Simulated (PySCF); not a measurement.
Gas-phase reaction: 3 Cl₂ + 2 C₃H₆ (cyclic) → 3 C₂H₃Cl + 3 HCl

Computed with PySCF and rigid-rotor harmonic-oscillator thermochemistry at 1 bar. † marks an energy on the PBE0/def2-TZVP geometry and frequencies; other levels use their own. MP2 and CCSD(T) freeze the core. 6-31G* has spherical d functions here. All species are closed-shell singlets. MP2 isn't extrapolated to the basis-set limit; its ΔH°(298 K) is -359.9 kJ in def2-SVP and -338.4 kJ in def2-TZVPP. CCSD(T) isn't extrapolated to the basis-set limit; its ΔH°(298 K) is -360.0 kJ in def2-SVP and -341.6 kJ in def2-TZVPP. The harmonic model lacks anharmonicity and excited electronic states, which grow with temperature; levels with a mode under 35 cm⁻¹ are left out.

| level | ΔE electronic, kJ | ΔH°(298 K), kJ | ΔS°(298 K), J/K | ΔG°(2000 K), kJ |
|---|---|---|---|---|
| CCSD(T)/def2-TZVPP† | -305 | -342 | 209 | -782 |
| HF/6-31G* | -330 | -367 | 207 | -808 |
| HF/def2-TZVP† | -330 | -367 | 209 | -807 |
| M06-2X/def2-TZVP† | -237 | -274 | 209 | -714 |
| MP2/def2-TZVPP† | -302 | -338 | 209 | -779 |
| PBE/def2-SVP | -252 | -286 | 206 | -718 |
| PBE/def2-TZVP† | -239 | -275 | 209 | -715 |
| PBE0/def2-QZVP† | -238 | -274 | 209 | -715 |
| PBE0/def2-TZVP | -234 | -271 | 209 | -711 |
| LDA/def2-TZVP† | -199 | -235 | 209 | -675 |
| ωB97X-V/def2-TZVP† | -243 | -279 | 209 | -720 |
ΔH° is lowest at HF/6-31G* and highest at LDA/def2-TZVP†. No reference value is set beside these.
